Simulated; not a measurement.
## Quick settings and what they miss: In3SbTe2 (P1, 6 atoms in the cell)

Self-consistent single point.

```
In3SbTe2
1.0
    4.42810     0.00000     0.00000
   -2.21405     3.83485     0.00000
    0.00000     0.00000    10.75645
In Sb Te
3 1 2
Direct
  0.01395   0.00319   0.49625
  0.33773   0.67524   0.15898
  0.67207   0.32121   0.84297
  0.97920   0.00576   0.99616
  0.33806   0.65975   0.67423
  0.65899   0.33485   0.33142
```

Computed with PBEsol, default PAW files made with PBE (plane waves).

Base settings: basis.ecutwfc = 420 eV; kpoints.mp_grid.grid = 6 6 2; hamiltonian.xc = pbesol; hamiltonian.pseudopotentials = {kind: paw} (the program's default PAW files); scf.occupations.method = cold; scf.occupations.width = 0.1 eV.

Tight run (finer mesh or higher cutoff; not a proven limit): basis.ecutwfc: 420 eV → 590 eV; kpoints.mp_grid.grid: 6 6 2 → 9 9 3; scf.convergence.dr2_threshold: default (1e-07 eV) → 1e-09 eV. It gave Fermi level (on the code's own zero) 8.80 eV; pressure -2.71 GPa; largest force (vector length) 0.404 eV/Å.

Quick runs, as changes from the base:
- A: the base itself
- B: basis.ecutwfc: 420 eV → 210 eV; kpoints.mp_grid.grid: 6 6 2 → 4 4 4
- C: basis.ecutwfc: 420 eV → 335 eV; kpoints.mp_grid.grid: 6 6 2 → 2 2 2; hamiltonian.xc: pbesol → lda; scf.occupations.method: cold → methfessel_paxton; scf.occupations.width: 0.1 eV → 0.2 eV [LDA (PW92)]
- D: basis.ecutwfc: 420 eV → 295 eV; kpoints.mp_grid.grid: 6 6 2 → 4 4 4; kpoints.mp_grid.shift: default → 0.5 0.5 0.5; scf.convergence.dr2_threshold: default (1e-07 eV) → 0.001 eV
- E: basis.ecutwfc: 420 eV → 210 eV; kpoints.mp_grid.grid: 6 6 2 → 2 2 2; hamiltonian.xc: pbesol → lda; scf.convergence.dr2_threshold: default (1e-07 eV) → 0.0001 eV [LDA (PW92)]

Energies are extrapolated to zero smearing width, which holds to low order in the width alone.

Dashes: energy of C, E, another energy zero.

† marks runs with another functional, U, potentials or spin treatment: their distance from the tight run is not a convergence error alone.

The count of work is k-points × plane waves × bands × iterations; it is no time. 

Pressures in the table are the program's without its Pulay estimate, at a fixed set of plane waves; the tight run's value above holds the estimate.

The starting cell comes from a database of computed structures (which also holds hypothetical and non-ambient phases and stackings), without a prior relaxation at this level. Its atoms were displaced at random from the sites of space group no. 164. The run gives no clean gap (levels at the Fermi energy touch, overlap or are partly filled at this smearing), which alone does not show that the compound is a metal.

```tsv
run	energy less tight (meV/atom)	pressure less tight (GPa)	largest miss in a force vector (eV/Å)	count of work / tight
A	12.5	0.05	0.064	0.16
B	5485.8	-167.66	0.516	0.051
C†	–	0.42	0.479	0.023
D	90.2	-5.30	0.070	0.034
E†	–	-164.38	0.765	0.0088
```

Among the runs at the tight run's level, the energy misses run from 12.5 to 5485.8 meV/atom.

Left out of this page: 1 run of the series outside the window shown, repeating another row's setting, or not comparable.

Keys are those of the program.
